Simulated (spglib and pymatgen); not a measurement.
Space group R-3m, hexagonal axes (No. 166); a = b = 3.433 Å, c = 19.487 Å, α = β = 90.00°, γ = 120.00°

| atom | site | symmetry | x | y | z |
|---|---|---|---|---|---|
| Rb | 3a | -3m | 0.0000 | 0.0000 | 0.0000 |
| Er | 3b | -3m | 0.0000 | 0.0000 | 0.5000 |
| O | 6c | 3m | 0.0000 | 0.0000 | 0.2247 |

List all atoms of the conventional cell.

12 atoms, in fractional coordinates:

```
atom       x       y       z
----  ------  ------  ------
Rb    0.0000  0.0000  0.0000
Rb    0.3333  0.6667  0.6667
Rb    0.6667  0.3333  0.3333
Er    0.0000  0.0000  0.5000
Er    0.3333  0.6667  0.1667
Er    0.6667  0.3333  0.8333
O     0.0000  0.0000  0.2247
O     0.0000  0.0000  0.7753
O     0.3333  0.6667  0.4420
O     0.3333  0.6667  0.8914
O     0.6667  0.3333  0.1086
O     0.6667  0.3333  0.5580
```

The structure is the DFT-relaxed one (GGA, GGA+U or r2SCAN) of Materials Project entry mp-7477. Analysis: spglib and pymatgen, 0.01 Å.
